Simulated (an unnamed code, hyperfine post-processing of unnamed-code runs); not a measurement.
# Li3MnO2F: working out a paramagnetic 7Li shift

A spin-polarised calculation (DFT, PBEsol+U, plane-wave PAW, default files (PAW set soft_2), collinear spin, scalar-relativistic; the unnamed code) with all Mn moments parallel (S = 2.5 each) puts a spin density ρ↑ − ρ↓ of 0.01562 e/Å³, counted along the moments, at one Li nucleus (5 Mn through links of 105 to 110° (3), 117° (1) and 147° (1)). Take g = 2, spin-only moments and Θ = 0 K (a pure Curie law); γ/2π of 7Li is 16.5483 MHz/T.

**Task.** Find the contact field, the hyperfine constant and the contact shift at 320 K and 270 K, supposing that the crystal is a paramagnet with these local moments at both.

1. A spin density ρ_s carries a moment density μB ρ_s, and the contact field is B_c = (2μ₀/3) μB ρ_s. For 1 e/Å³ that is 7.769 T, so B_c = 0.1214 T.

2. With H = A S·I summed over the ions, A = γB_c/(2πS) = 16.5483 × 0.1214 / 2.5 = 0.804 MHz.

3. In a field B0 the paramagnet reaches only a fraction of saturation, M/M_sat = g μB (S + 1) B0 / [3 k_B (T − Θ)]. At 320 K this is 4.8979e-03 per tesla, or 1.15 % at 2.35 T.

4. The shift is that fraction of B_c over B0, so B0 drops out: δ = 0.1214 × 4.8979e-03 × 10⁶ = 595 ppm at 320 K.

5. At 270 K it scales by (320 − Θ)/(270 − Θ) = 1.185, to 705 ppm.

6. The sign says that the spin at the nucleus is parallel to the Mn moments, as where half-filled orbitals delocalise onto the site. Over this level and the 2 others of the session's ladder with the same moment and an open gap (any hybrids aside), the field runs from 0.104 to 0.128 T. Spin flips in this cell gave a rough Θ of -155 K, not relied on, which would scale the first shift by 0.67. Orbital and pseudocontact parts are not included.

Wall times in the study that this comes from, which may hold more runs than are used here (unnamed code, Li3MnO2F, 14 atoms), all on 4 threads of Arm Neoverse V1, shared host:

| run | level | k-mesh | cutoff | runs | wall time |
| --- | --- | --- | --- | --- | --- |
| relaxation of atoms and fields at the nuclei | PBEsol+U, spin-polarised | 4×4×4 | 420 eV | 1 | 75 s |
| SCF and fields at the nuclei | PBEsol+U, spin-polarised | 5×5×5 | 420 eV | 2 | 39 to 75 s each |
| SCF and fields at the nuclei | LDA+U, spin-polarised | 5×5×5 | 420 eV | 1 | 38 s |
| SCF and fields at the nuclei | r2SCAN, spin-polarised | 5×5×5 | 500 eV | 1 | 76 s |
| SCF and fields at the nuclei | PBE0, spin-polarised | 3×4×3 | 420 eV | 1 | 2 min |
| SCF and fields at the nuclei (altered settings) | PBEsol+U, spin-polarised | 5×5×5 | 420 eV | 2 | 39 to 85 s each |

[Hosts, paths, dates, database ids (printed as entryN), source tags and the programs' standing remarks are cut or masked in the printed files.]
